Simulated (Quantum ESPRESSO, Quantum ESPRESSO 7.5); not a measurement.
## H on fcc sites of Co(0001), stepped through the coverage

Wanted: a table for H on fcc sites of Co(0001) against the coverage, and what can be fitted to it.

Program: Quantum ESPRESSO 7.5. Level of theory: plane-wave DFT, PBE, GBRV ultrasoft pseudopotentials. Results are calculated unless marked as measured.

### Step 1. Set-up

Symmetry: P6_3/mmc, No. 194, hexagonal system. The conventional cell has a = 2.510 Å, b = 2.510 Å, c = 4.071 Å, α = 90.00°, β = 90.00°, γ = 120.00°. Co has 12 Co at 2.50 to 2.51 Å nearest.

Set-up: Slabs of 3 layers, covered on the upper face; adsorbates and the top layer relax in a periodic cell, the rest is held (the clean slab relaxes both outer layers); a run under open boundaries (ESM, bc1) gives both vacuum levels. Cells of one to 6 surface sites carry the coverages, on meshes of like density; cold smearing of 0.02 Ry. The slabs take the lattice constants of the bulk relaxed by the same program.

Members 0.25, 0.3333, 0.5 and 0.6667 took the same steps and show in the table alone.

### Step 2. Variable-cell relaxation of the reference

The bulk crystal is relaxed in cell and atoms; the members are built on its lattice constants.

ref.vc.in reads:

```
&control
  prefix = 'ref.vc'
  outdir = './out'
  pseudo_dir = './pseudo'
  nstep = 40
  forc_conv_thr = 0.0003
  calculation = 'vc-relax'
/
&system
  ibrav = 0
  nat = 2
  ntyp = 1
  ecutwfc = 50
  ecutrho = 250
  occupations = 'smearing'
  smearing = 'mv'
  degauss = 0.02
  nspin = 2
  starting_magnetization(1) = 0.28
/
&electrons
  conv_thr = 1e-09
  mixing_beta = 0.4
  electron_maxstep = 120
/
&ions
/
&cell
  press_conv_thr = 0.3
/
ATOMIC_SPECIES
  Co  58.9332  co_pbe_v1.2.uspp.F.UPF
CELL_PARAMETERS angstrom
  2.51000000000000 0.00000000000000 0.00000000000000
  -1.25500000000000 2.17372376349894 0.00000000000000
  0.00000000000000 0.00000000000000 4.07122000000000
ATOMIC_POSITIONS crystal
  Co  0.333333333333 0.666666666667 0.250000000000
  Co  0.666666666667 0.333333333333 0.750000000000
K_POINTS automatic
  19 19 10 0 0 0
```

Run with:

```console
$ OMP_NUM_THREADS=1 mpirun -n 8 pw.x -nk 8 -in ref.vc.in > ref.vc.out
```

The log of the run:

```text
Program PWSCF v.7.5 starts
[citation notice left out]

     Parallel version (MPI & OpenMP), running on       8 processor cores
     Number of MPI processes:                 8
     Threads/MPI process:                     1

     MPI processes distributed on     1 nodes
[...]
Current dimensions of program PWSCF are:
     Max number of different atomic species (ntypx) = 10
     Max number of k-points (npk) =  40000
     Max angular momentum in pseudopotentials (lmaxx) =  4
     Message from routine setup:
     using ibrav=0 with symmetry is DISCOURAGED, use correct ibrav instead

     K-points division:     npool     =       8
     Subspace diagonalization in iterative solution of the eigenvalue problem:
     a serial algorithm will be used

     G-vector sticks info
     --------------------
     sticks:   dense  smooth     PW     G-vecs:    dense   smooth      PW
     Sum         379     313     97                 9909     7199    1303

     Using Slab Decomposition

     bravais-lattice index     =            0
     lattice parameter (alat)  =       4.7432  a.u.
     unit-cell volume          =     149.8992 (a.u.)^3
     number of atoms/cell      =            2
     number of atomic types    =            1
     number of electrons       =        34.00
     number of Kohn-Sham states=           21
     kinetic-energy cutoff     =      50.0000  Ry
     charge density cutoff     =     250.0000  Ry
     scf convergence threshold =      1.0E-09
     mixing beta               =       0.4000
     number of iterations used =            8  plain     mixing
     energy convergence thresh.=      1.0E-04
     force convergence thresh. =      3.0E-04
     press convergence thresh. =      3.0E-01
     Exchange-correlation= SLA  PW   PBE  PBE
                           (   1   4   3   4   0   0   0)
     nstep                     =           40

     celldm(1)=   4.743213  celldm(2)=   0.000000  celldm(3)=   0.000000
     celldm(4)=   0.000000  celldm(5)=   0.000000  celldm(6)=   0.000000

     crystal axes: (cart. coord. in units of alat)
               a(1) = (   1.000000   0.000000   0.000000 )
               a(2) = (  -0.500000   0.866025   0.000000 )
               a(3) = (   0.000000   0.000000   1.622000 )

     reciprocal axes: (cart. coord. in units 2 pi/alat)
               b(1) = (  1.000000  0.577350 -0.000000 )
               b(2) = (  0.000000  1.154701  0.000000 )
               b(3) = (  0.000000 -0.000000  0.616523 )

     PseudoPot. # 1 for Co read from file:
     ./pseudo/co_pbe_v1.2.uspp.F.UPF
     Pseudo is Ultrasoft + core correction, Zval = 17.0
     Generated by new atomic code, or converted to UPF format
     Using radial grid of  863 points,  6 beta functions with:
                l(1) =   0
                l(2) =   0
                l(3) =   1
                l(4) =   1
                l(5) =   2
                l(6) =   2
     Q(r) pseudized with  8 coefficients,  rinner =    1.200   1.200   1.200
                                                       1.200   1.200

     atomic species   valence    mass     pseudopotential
     Co               17.00    58.93320     Co( 1.00)

     Starting magnetic structure
     atomic species   magnetization
     Co              0.280

     24 Sym. Ops., with inversion, found (12 have fractional translation)

   Cartesian axes

     site n.     atom                  positions (alat units)
         1        Co     tau(   1) = (  -0.0000000   0.5773503   0.4055000  )
         2        Co     tau(   2) = (   0.5000000   0.2886751   1.2165000  )

     number of k points=   240  Marzari-Vanderbilt smearing, width (Ry)=  0.0200

     Number of k-points >= 100: set verbosity='high' to print them.

     Dense  grid:     9909 G-vectors     FFT dimensions: (  24,  24,  40)

     Smooth grid:     7199 G-vectors     FFT dimensions: (  24,  24,  36)

     Estimated max dynamical RAM per process >      34.07 MB

     Estimated total dynamical RAM >     238.67 MB

     Check: negative core charge=   -0.000042
     Generating pointlists ...
     new r_m :   0.4107 (alat units)  1.9478 (a.u.) for type    1

     Initial potential from superposition of free atoms

     starting charge      32.0000, renormalised to      34.0000
     Starting wfcs are   26 randomized atomic wfcs

     total cpu time spent up to now is        0.9 secs

     per-process dynamical memory:    33.1 Mb

     Self-consistent Calculation

     iteration #  1     ecut=    50.00 Ry     beta= 0.40
     Davidson diagonalization with overlap
     ethr =  1.00E-02,  avg # of iterations =  2.5

     total cpu time spent up to now is        2.6 secs

     total energy              =    -592.67107881 Ry
     estimated scf accuracy    <      13.89370018 Ry

     total magnetization       =     4.24 Bohr mag/cell
     absolute magnetization    =     4.40 Bohr mag/cell

     iteration #  2     ecut=    50.00 Ry     beta= 0.40
[...]
total energy              =    -596.13312043 Ry
     estimated scf accuracy    <       4.47456647 Ry

     total magnetization       =     3.06 Bohr mag/cell
     absolute magnetization    =     3.42 Bohr mag/cell

     iteration #  3     ecut=    50.00 Ry     beta= 0.40
[...]
total energy              =    -596.95369739 Ry
     estimated scf accuracy    <       0.10179322 Ry

     total magnetization       =     3.97 Bohr mag/cell
     absolute magnetization    =     4.35 Bohr mag/cell

     iteration #  4     ecut=    50.00 Ry     beta= 0.40
[...]
total energy              =    -596.97588065 Ry
     estimated scf accuracy    <       0.02699709 Ry

     total magnetization       =     3.54 Bohr mag/cell
     absolute magnetization    =     3.99 Bohr mag/cell

     iteration #  5     ecut=    50.00 Ry     beta= 0.40
[...]
total energy              =    -596.97744580 Ry
     estimated scf accuracy    <       0.00852286 Ry

     total magnetization       =     3.43 Bohr mag/cell
     absolute magnetization    =     3.88 Bohr mag/cell

     iteration #  6     ecut=    50.00 Ry     beta= 0.40
[...]
total energy              =    -596.97890388 Ry
     estimated scf accuracy    <       0.00050991 Ry

     total magnetization       =     3.36 Bohr mag/cell
     absolute magnetization    =     3.76 Bohr mag/cell

[...]
number of scf cycles    =   2
     number of bfgs steps    =   1

     enthalpy           old  =    -596.9790740855 Ry
     enthalpy           new  =    -596.9797389598 Ry

     CASE: enthalpy          _new < enthalpy          _old

     new trust radius        =       0.0015173953 bohr
     new conv_thr            =            1.0E-11 Ry

     new unit-cell volume =    146.16044 a.u.^3 (    21.65874 Ang^3 )
     density =      9.03662 g/cm^3

CELL_PARAMETERS (angstrom)
   2.490083731  -0.000000000  -0.000000000
  -1.245041866   2.156475769  -0.000000000
  -0.000000000  -0.000000000   4.033431701

ATOMIC_POSITIONS (crystal)
Co               0.3333333333        0.6666666667        0.2500000000
Co               0.6666666667        0.3333333333        0.7500000000

[...]
NEW-OLD atomic charge density approx. for the potential
     New effective cutoffs (rho, wfc):  252.44   50.94

     Check: negative core charge=   -0.000046
     Generating pointlists ...

     total cpu time spent up to now is       30.7 secs

     per-process dynamical memory:    38.4 Mb

     Self-consistent Calculation

     iteration #  1     ecut=    50.00 Ry     beta= 0.40
     Davidson diagonalization with overlap
     ethr =  1.00E-06,  avg # of iterations =  2.0

     Threshold (ethr) on eigenvalues was too large:
     Diagonalizing with lowered threshold

     Davidson diagonalization with overlap
     ethr =  6.44E-10,  avg # of iterations =  4.1

     total cpu time spent up to now is       34.0 secs

     total energy              =    -596.97974240 Ry
     estimated scf accuracy    <       0.00000036 Ry

     total magnetization       =     3.29 Bohr mag/cell
     absolute magnetization    =     3.66 Bohr mag/cell

[...]
iteration #  7     ecut=    50.00 Ry     beta= 0.40
[...]
Magnetic moment per site  (integrated on atomic sphere of radius R)
     atom   1 (R=0.411)  charge= 15.6440  magn=  1.7281
     atom   2 (R=0.411)  charge= 15.6440  magn=  1.7281

[...]
End of self-consistent calculation

     Number of k-points >= 100: set verbosity='high' to print the bands.

     the Fermi energy is    18.5238 ev

!    total energy              =    -596.97974252 Ry
     estimated scf accuracy    <          2.1E-12 Ry
     smearing contrib. (-TS)   =       0.00106580 Ry
     internal energy E=F+TS    =    -596.98080832 Ry

     The total energy is F=E-TS. E is the sum of the following terms:
     one-electron contribution =    -308.73711140 Ry
     hartree contribution      =     176.40572775 Ry
     xc contribution           =     -65.36897093 Ry
     ewald contribution        =    -399.28045374 Ry

     total magnetization       =     3.29 Bohr mag/cell
     absolute magnetization    =     3.66 Bohr mag/cell

     convergence has been achieved in   7 iterations

     Forces acting on atoms (cartesian axes, Ry/au):

     atom    1 type  1   force =     0.00000000    0.00000000    0.00000000
     atom    2 type  1   force =    -0.00000000   -0.00000000   -0.00000000

     Total force =     0.000000     Total SCF correction =     0.000000

     Computing stress (Cartesian axis) and pressure

          total   stress  (Ry/bohr**3)                   (kbar)     P=        0.49
   0.00000746   0.00000000   0.00000000            1.10        0.00        0.00
   0.00000000   0.00000746   0.00000000            0.00        1.10        0.00
   0.00000000   0.00000000  -0.00000501            0.00        0.00       -0.74

     Energy error            =      3.6E-06 Ry
     Gradient error          =      5.0E-27 Ry/Bohr
     Cell gradient error     =      1.1E+00 kbar

     number of scf cycles    =   3
     number of bfgs steps    =   2

     enthalpy           old  =    -596.9797389598 Ry
     enthalpy           new  =    -596.9797425228 Ry

     CASE: enthalpy          _new < enthalpy          _old

     new trust radius        =       0.0006410472 bohr
     new conv_thr            =            1.0E-11 Ry

     new unit-cell volume =    146.21189 a.u.^3 (    21.66637 Ang^3 )
     density =      9.03344 g/cm^3

CELL_PARAMETERS (angstrom)
   2.490743906  -0.000000000  -0.000000000
  -1.245371953   2.157047497  -0.000000000
  -0.000000000  -0.000000000   4.032712870

ATOMIC_POSITIONS (crystal)
Co               0.3333333333        0.6666666667        0.2500000000
Co               0.6666666667        0.3333333333        0.7500000000

[...]
NEW-OLD atomic charge density approx. for the potential
     New effective cutoffs (rho, wfc):  252.53   50.95

     Check: negative core charge=   -0.000046
     Generating pointlists ...

     total cpu time spent up to now is       42.6 secs

     per-process dynamical memory:    38.4 Mb

[...]
!    total energy              =    -596.97974290 Ry
[...]
Total force =     0.000000     Total SCF correction =     0.000000
[...]
number of bfgs steps    =   3
[...]
new trust radius        =       0.0002650658 bohr
[...]
!    total energy              =    -596.97974293 Ry
[...]
Total force =     0.000000     Total SCF correction =     0.000000
[...]
Self-consistent Calculation

     iteration #  1     ecut=    50.00 Ry     beta= 0.40
     Davidson diagonalization with overlap
     ethr =  1.00E-06,  avg # of iterations = 11.3

     total cpu time spent up to now is       69.5 secs

     total energy              =    -592.09809082 Ry
     estimated scf accuracy    <      14.60315499 Ry

     total magnetization       =     2.02 Bohr mag/cell
     absolute magnetization    =     2.06 Bohr mag/cell

[...]
iteration # 15     ecut=    50.00 Ry     beta= 0.40
[...]
Magnetic moment per site  (integrated on atomic sphere of radius R)
     atom   1 (R=0.411)  charge= 15.6436  magn=  1.7282
     atom   2 (R=0.411)  charge= 15.6436  magn=  1.7282

[...]
End of self-consistent calculation

     Number of k-points >= 100: set verbosity='high' to print the bands.

     the Fermi energy is    18.5182 ev

!    total energy              =    -596.97956458 Ry
     estimated scf accuracy    <          9.2E-12 Ry
     smearing contrib. (-TS)   =       0.00107171 Ry
     internal energy E=F+TS    =    -596.98063629 Ry

     The total energy is F=E-TS. E is the sum of the following terms:
     one-electron contribution =    -308.79146899 Ry
     hartree contribution      =     176.42661106 Ry
     xc contribution           =     -65.36868012 Ry
     ewald contribution        =    -399.24709824 Ry

     total magnetization       =     3.29 Bohr mag/cell
     absolute magnetization    =     3.66 Bohr mag/cell

     convergence has been achieved in  15 iterations

     Forces acting on atoms (cartesian axes, Ry/au):

     atom    1 type  1   force =    -0.00000000   -0.00000000   -0.00000000
     atom    2 type  1   force =     0.00000000    0.00000000    0.00000000

     Total force =     0.000000     Total SCF correction =     0.000000

     Computing stress (Cartesian axis) and pressure

          total   stress  (Ry/bohr**3)                   (kbar)     P=       -0.83
  -0.00000518   0.00000000  -0.00000000           -0.76        0.00       -0.00
   0.00000000  -0.00000518  -0.00000000            0.00       -0.76       -0.00
   0.00000000   0.00000000  -0.00000656            0.00        0.00       -0.96

[...]
=------------------------------------------------------------------------------=
   JOB DONE.
=------------------------------------------------------------------------------=
[...]
```

Run time: 90 s. Hardware: 8 MPI ranks of Arm Neoverse V2, shared host; peak memory 0.57 GiB.

Step by step:

| step | energy less that of the first step (eV) | largest force (eV/Å) | volume (Å³) |
| --- | --- | --- | --- |
| 1 | 0.0000 | 0.0000 | 22.21 |
| 2 | -0.0090 | 0.0000 | 21.63 |
| 3 | -0.0091 | 0.0000 | 21.66 |
| 4 | -0.0091 | 0.0000 | 21.67 |
| 5 | -0.0091 | 0.0000 | 21.66 |
| 6 | -0.0067 | 0.0000 | 21.66 |

| conventional cell, symmetrised | before | after | change |
| --- | --- | --- | --- |
| a (Å) | 2.510 | 2.491 | -0.8 % |
| b (Å) | 2.510 | 2.491 | -0.8 % |
| c (Å) | 4.071 | 4.032 | -1.0 % |
| volume (Å³/atom) | 11.11 | 10.83 | -2.5 % |

Final coordinates:

```
Co
1.0
     2.49075    0.00000    0.00000
    -1.24537    2.15705    0.00000
     0.00000    0.00000    4.03227
Co
2
Direct
  0.33333 0.66667 0.25000
  0.66667 0.33333 0.75000
```

 The last row is no step: it is a fresh SCF in the final cell with a new plane-wave basis, +2 meV from the row before.

Read from the output:

* free energy: -8122.3208 eV
* Fermi energy: 18.52 eV
* magnetization: 3.29 μB
* absolute magnetization: 3.66 μB
* site moments: 1.728, 1.728 μB

(Part 1 of 9 ends here.)

[Logs are printed without paths, hosts, clocks, repeated set-up lines and the standing remarks that a program may print on its own settings, such as how far it seeks lower states.]

[Hosts, paths, dates, database ids (printed as entryN), source tags and the programs' standing remarks are cut or masked in the printed files.]

[Maps of the electrostatic potential energy from the unnamed code leave out the sawtooth potential of an applied field or a dipole correction, so their vacuum need not be flat; planar profiles and work functions include it.]
